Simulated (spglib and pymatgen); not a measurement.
# Nb₃Rh in Pm-3n

```cif
data_Nb6Rh2
_chemical_formula_sum 'Nb6 Rh2'
_space_group_name_H-M_alt 'Pm-3n'
_space_group_IT_number 223
_space_group_name_Hall '-P 4n 2 3'
_cell_length_a 5.17146
_cell_length_b 5.17146
_cell_length_c 5.17146
_cell_angle_alpha 90.000
_cell_angle_beta 90.000
_cell_angle_gamma 90.000
loop_
_atom_site_label
_atom_site_type_symbol
_atom_site_symmetry_multiplicity
_atom_site_Wyckoff_symbol
_atom_site_fract_x
_atom_site_fract_y
_atom_site_fract_z
_atom_site_occupancy
Nb1 Nb 6 c 0.00000 0.50000 0.25000 1
Rh1 Rh 2 a 0.00000 0.00000 0.00000 1
```

What layers does a cut along (110) meet, and what is the surface unit cell?

Surface mesh 5.171 Å × 7.314 Å, angle 90.0°, area 37.82 Å². The stacking repeats (up to a lateral shift) every 3.657 Å. Layers (atoms within 0.1 Å grouped), per mesh:

| layer | height (Å) | atoms | gap to next (Å) |
|---|---|---|---|
| 1 | 0.00 | Nb2 | 0.91 |
| 2 | 0.91 | Rh2 | 0.91 |
| 3 | 1.83 | Nb2 | 0.91 |
| 4 | 2.74 | Nb2 | 0.91 |

Structure: Materials Project mp-1545, relaxed with DFT. (spglib and pymatgen; tolerance 0.01 Å.)
